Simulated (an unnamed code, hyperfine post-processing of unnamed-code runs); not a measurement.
# LiVPO4: paramagnetic NMR shifts, part 2 of 2

Aim: the shifts that the unpaired electrons of V give to the NMR lines of 7Li, 31P and 17O in LiVPO4 at 298 K.

DFT, PBEsol+U, plane-wave PAW, default files, collinear spin, scalar-relativistic.

So far. Step 2 (The ferromagnetic state): Spin density in the ac plane at fractional y = 0.027, with atoms of V and P and O and Li within 0.2 Å of it.

## Step 3: Reversing single moments

Above the ordering point the moments are not free: their couplings set the Weiss constant, which scales every shift. Reversing one ion measures these couplings, and shows at once how much of each shift that ion sends.

input.yaml reads:

```yaml
crystal:
  lattice:
    - [6.3202930028, 0.0, 0.0]
    - [0.0, 4.9845850028, 0.0]
    - [-2.1436e-05, 0.0, 9.4186290012]
  atoms:
    - { symbol: V, position: [0.0, 0.5, 0.5], spin: -2.3 }
    - { symbol: V, position: [0.0, 0.0, 0.0], spin: 2.3 }
    - { symbol: V, position: [0.5, 0.5, 0.5], spin: 2.3 }
    - { symbol: V, position: [0.5, 0.0, 0.0], spin: 2.3 }
    - { symbol: P, position: [0.249996637, 0.5149207984, 0.1783378113] }
    - { symbol: P, position: [0.750003363, 0.0149207984, 0.3216621887] }
    - { symbol: P, position: [0.249996637, 0.9850792016, 0.6783378113] }
    - { symbol: P, position: [0.750003363, 0.4850792016, 0.8216621887] }
    - { symbol: O, position: [0.0479362045, 0.6479855969, 0.1216276325] }
    - { symbol: O, position: [0.4520512936, 0.6479846416, 0.1216212873] }
    - { symbol: O, position: [0.5479487064, 0.1479846416, 0.3783787127] }
    - { symbol: O, position: [0.9520637955, 0.1479855969, 0.3783723675] }
    - { symbol: O, position: [0.4520512936, 0.8520153584, 0.6216212873] }
    - { symbol: O, position: [0.0479362045, 0.8520144031, 0.6216276325] }
    - { symbol: O, position: [0.5479487064, 0.3520153584, 0.8783787127] }
    - { symbol: O, position: [0.9520637955, 0.3520144031, 0.8783723675] }
    - { symbol: O, position: [0.7499981226, 0.0573293885, 0.1551216968] }
    - { symbol: O, position: [0.2500018774, 0.5573293885, 0.3448783032] }
    - { symbol: O, position: [0.7499981226, 0.4426706115, 0.6551216968] }
    - { symbol: O, position: [0.2500018774, 0.9426706115, 0.8448783032] }
    - { symbol: O, position: [0.2499960271, 0.2092848372, 0.1346644668] }
    - { symbol: O, position: [0.7500039729, 0.7092848372, 0.3653355332] }
    - { symbol: O, position: [0.2499960271, 0.2907151628, 0.6346644668] }
    - { symbol: O, position: [0.7500039729, 0.7907151628, 0.8653355332] }
    - { symbol: Li, position: [0.7499893159, 0.5270233355, 0.1711707207] }
    - { symbol: Li, position: [0.2500106841, 0.0270233355, 0.3288292793] }
    - { symbol: Li, position: [0.7499893159, 0.9729766645, 0.6711707207] }
    - { symbol: Li, position: [0.2500106841, 0.4729766645, 0.8288292793] }
magnetization:
  spin_polarized: true
kpoints:
  mp_grid: { grid: [4, 5, 3] }
scf:
  lower_state_search: "off"
  occupations: { method: fermi_dirac, width: 0.02 }
hamiltonian:
  xc: pbesol
  hubbard: [{ species: V, l: d, u_eff: 3.25 }]
output:
  efg:
    contact_densities: true
    quadrupole_moments_barn: { V: -0.052, O: -0.02558, Li: -0.0401 }
  forces: false
```

Command:

```bash
$ dft run input.yaml --threads 8 --pin off --max-ram 16384MiB --backend cpu --events-out ev --progress --plain --runs-dir out
```

Log:

```text
[a pick of lines, long numbers rounded; other set-up, energy and force rows are left out]
[...]
atom   1  V  V_zz =    +3.483547   η = 0.8577   by run symmetry: allowed   C_q = -4.3801 MHz
[...]
atom   2  V  V_zz =    +3.439191   η = 0.8185   by run symmetry: allowed   C_q = -4.3243 MHz
[...]
atom   3  V  V_zz =    +3.473948   η = 0.8550   by run symmetry: allowed   C_q = -4.3680 MHz
[...]
atom   4  V  V_zz =    +3.439829   η = 0.8217   by run symmetry: allowed   C_q = -4.3251 MHz
[...]
atom   5  P  V_zz =    -1.222538   η = 0.6200   by run symmetry: allowed
[...]
atom   6  P  V_zz =    -1.198762   η = 0.6518   by run symmetry: allowed
[...]
atom   7  P  V_zz =    -1.198762   η = 0.6518   by run symmetry: allowed
[...]
atom   8  P  V_zz =    -1.222538   η = 0.6200   by run symmetry: allowed
[...]
atom   9  O  V_zz =    +8.751824   η = 0.4804   by run symmetry: allowed   C_q = -5.4132 MHz
[...]
atom  14  O  V_zz =    +8.767139   η = 0.4818   by run symmetry: allowed   C_q = -5.4227 MHz
[...]
atom  15  O  V_zz =    +8.755400   η = 0.4813   by run symmetry: allowed   C_q = -5.4154 MHz
[...]
atom  16  O  V_zz =    +8.751824   η = 0.4804   by run symmetry: allowed   C_q = -5.4132 MHz
[...]
atom  21  O  V_zz =    +9.570052   η = 0.0541   by run symmetry: allowed   C_q = -5.9193 MHz
[...]
atom  22  O  V_zz =    +9.541443   η = 0.0706   by run symmetry: allowed   C_q = -5.9016 MHz
[...]
atom  23  O  V_zz =    +9.541443   η = 0.0706   by run symmetry: allowed   C_q = -5.9016 MHz
[...]
atom  24  O  V_zz =    +9.570052   η = 0.0541   by run symmetry: allowed   C_q = -5.9193 MHz
[...]
atom  25  Li V_zz =    -0.194576   η = 0.9368   by run symmetry: allowed   C_q = +0.1887 MHz
[...]
atom  26  Li V_zz =    -0.193968   η = 0.9393   by run symmetry: allowed   C_q = +0.1881 MHz
[...]
atom  27  Li V_zz =    -0.193968   η = 0.9393   by run symmetry: allowed   C_q = +0.1881 MHz
[...]
atom  28  Li V_zz =    -0.194576   η = 0.9368   by run symmetry: allowed   C_q = +0.1887 MHz
[...]
Occupation matrices written to <dir>
```

Wall time 33 s (8 threads of AMD EPYC 7R43, shared host); peak memory 3.2 GiB.

The parallel state has -24302.4654 eV at zero smearing. Each flip reverses one ion with all its periodic images. It gives an energy and, by half the change of the contact field, the share of that set of ions in each shift at 298 K (ppm; atoms of one site can get unlike shares):

```csv
atom reversed,energy (eV),change (meV),Li,P,O(1),O(2),O(3)
V1,-24302.5650,-99.6,-13 / 17,2310 / 4290,-3680 / -118 / 85 / 194,-2380 / 332,-1810 / 611
```

In mean-field theory Θ = ΔE (S + 1) / (6 S k_B): Θ = -321 K. Couplings between an ion and its own images are missing, but in this cell they lie beyond the nearest magnetic neighbours. Θ = 0 is used for the shifts.

## Step 4: Other levels of theory

Spin transfer to the ligands hangs on how far the functional delocalises the open shell, so other levels show how much the fields depend on it.

Contact fields (T) with all moments parallel; times on 8 threads of AMD EPYC 7R43, shared host. Each level takes the cutoff that its files ask for.

```csv
level,moment (μB),time,Li,P,O(1),O(2),O(3)
PBEsol +U V 3.25 eV,12.00,32 s,0.00186,3.52,-0.937,-1.09,-0.637
PBEsol +U V 4 eV,12.00,21 s,0.00197,3.26,-0.957,-1.17,-0.704
r2SCAN +U V 1 eV,12.00,36 s,-0.0161,4.01,-0.141,0.334,0.567
```

## Step 5: From fields to shifts

The shift is δ = B · g μB (S + 1) / (3 k_B (T − Θ)) with g = 2; at 298 K and Θ = 0 K one tesla gives 3757 ppm. The anisotropy is a sum over point dipoles on the V ions, scaled alike; on atoms bound to V, spin in their own p shell adds an anisotropy that this leaves out.

```csv
site,nucleus,δ_iso (ppm),with the calculated Θ,reduced anisotropy (ppm),asymmetry
Li,7Li,7.0,3.4,-388,0.80
P,31P,13200,6360,-393,0.71
O(1),17O,-3520,-1690,2130,0.01
O(2),17O,-4110,-1980,-1980,0.08
O(3),17O,-2390,-1150,-1680,0.25
```

The reduced anisotropy is δ_zz − δ_iso, with zz the principal value farthest from δ_iso. The Weiss constant adds its own doubt: exchange couplings from semilocal functionals with a U can miss even their sign, and a Θ lower by 100 K would lower every shift by 25 %.

7Li MAS at 9.4 T (155.6 MHz), 30 kHz, 298 K; contact and dipolar shift alone, no orbital or quadrupolar part; lines under 1.5 % of the strongest are left out. NMR lines, with heights relative to the strongest:

```csv
position (ppm),label,intensity
-571.6,Li -3,1.9
-378.7,Li -2,12
-185.9,Li -1,37
7.0,Li centre,100
199.8,Li +1,45
392.7,Li +2,8.8
585.5,Li +3,1.5
```

31P MAS at 9.4 T (162.2 MHz), 30 kHz, 298 K; contact and dipolar shift alone, no orbital or quadrupolar part; lines under 1.5 % of the strongest are left out. NMR lines, with heights relative to the strongest:

```csv
position (ppm),label,intensity
12665.2,P -3,2.4
12850.2,P -2,14
13035.2,P -1,39
13220.2,P centre,100
13405.2,P +1,51
13590.2,P +2,9.3
13775.2,P +3,1.7
```

## Step 6: What came out

| Quantity | Value |
| --- | --- |
| spin of V | 1.50 |
| Weiss constant, mean field (rough, not used) | -321 K |
| 7Li contact shift at 298 K, Θ = 0 K | 7.0 ppm |
| 31P contact shift at 298 K, Θ = 0 K | 13200 ppm |
| 17O contact shift at 298 K, Θ = 0 K | -3520, -4110, -2390 ppm |

**Reading.** At 298 K the V moments shift 7Li on Li by 7.0 ppm, 31P on P by 13200 ppm, 17O on O(1) by -3520 ppm, 17O on O(2) by -4110 ppm and 17O on O(3) by -2390 ppm, scaled with a pure Curie law. No measured Weiss constant is at hand, and the one from single flips is too rough to scale with, so the shifts are given for a pure Curie law; the couplings found are strong, so their size is uncertain by a factor of two or more. The calculated Θ of -321 K would multiply them by 0.48. Over the levels shown that keep the moment, the field at Li runs from -0.0161 T (r2SCAN +U V 1 eV) to 0.00197 T (PBEsol +U V 4 eV); among the sites in the table it changes sign at Li, O(2) and O(3). On Li, O(2) and O(3) the levels differ even in sign, so neither size nor sign of that shift is settled. 1 further run of this session (trial settings, or flips that did not finish) is not shown. All this holds only well above the ordering temperature and the strongest exchange, neither of which is computed. The orbital (chemical) shift and the pseudocontact shift from g anisotropy are not included. Couplings this strong may order the moments above this temperature, where no paramagnetic shift is seen. For anions bound to the magnetic ion the point-dipole anisotropy lacks the spin in their own p orbitals, and their lines are broad and relax fast. The dipole sum is for a spherical crystallite; bulk susceptibility, which broadens real lines, and quadrupolar couplings are left out.

[Logs are printed without paths, hosts, clocks, repeated set-up lines and the standing remarks that a program may print on its own settings, such as how far it seeks lower states.]

[Hosts, paths, dates, database ids (printed as entryN), source tags and the programs' standing remarks are cut or masked in the printed files.]
